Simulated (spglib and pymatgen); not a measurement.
```cif
data_Hg6Rb2
_chemical_formula_sum 'Rb2 Hg6'
_space_group_name_H-M_alt 'P63/mmc'
_space_group_IT_number 194
_space_group_name_Hall '-P 6c 2c'
_cell_length_a 7.42878
_cell_length_b 7.42878
_cell_length_c 5.52392
_cell_angle_alpha 90.000
_cell_angle_beta 90.000
_cell_angle_gamma 120.000
loop_
_atom_site_label
_atom_site_type_symbol
_atom_site_symmetry_multiplicity
_atom_site_Wyckoff_symbol
_atom_site_fract_x
_atom_site_fract_y
_atom_site_fract_z
_atom_site_occupancy
Rb1 Rb 2 d 0.66667 0.33333 0.25000 1
Hg1 Hg 6 h 0.14638 0.29277 0.25000 1
```

Problem. List the strongest reflections for Mo Kα radiation (λ = 0.71073 Å).

Solution. Simulated powder pattern, Mo Kα, λ = 0.71073 Å (kinematic, ideal powder, no thermal factors, no anomalous dispersion; the 30 strongest lines at most, above 1 %, up to 2θ = 45°):

```csv
2θ (°),I/Imax (%),hkl
6.33,22,(1 0 -1 0)
12.69,23,(2 0 -2 0)
14.69,100,(2 0 -2 1)
14.78,24,(0002)
16.10,5.4,(1 0 -1 2)
16.81,3.0,(2 1 -3 0)
18.38,12,(2 1 -3 1)
19.53,16,(2 0 -2 2)
20.48,11,(3 0 -3 1)
22.06,18,(2 2 -4 0)
25.53,3.1,(4 0 -4 0)
25.70,22,(2 0 -2 3)
26.61,13,(4 0 -4 1)
26.66,21,(2 2 -4 2)
27.86,7.9,(3 2 -5 0)
28.02,3.8,(2 1 -3 3)
29.47,4.0,(3 0 -3 3)
29.63,4.0,(4 0 -4 2)
29.82,3.6,(0004)
30.28,5.4,(4 1 -5 1)
31.68,11,(3 2 -5 2)
32.53,3.6,(2 0 -2 4)
32.95,4.7,(5 0 -5 1)
34.12,6.3,(4 0 -4 3)
34.83,9.0,(4 2 -6 1)
37.41,7.5,(2 2 -4 4)
39.77,5.9,(2 0 -2 5)
41.01,5.3,(4 2 -6 3)
41.08,7.1,(5 2 -7 1)
41.27,4.6,(3 2 -5 4)
```

The structure is the DFT-relaxed one (GGA, GGA+U or r2SCAN) of Materials Project entry mp-975170. Worked out with spglib and pymatgen to 0.01 Å.
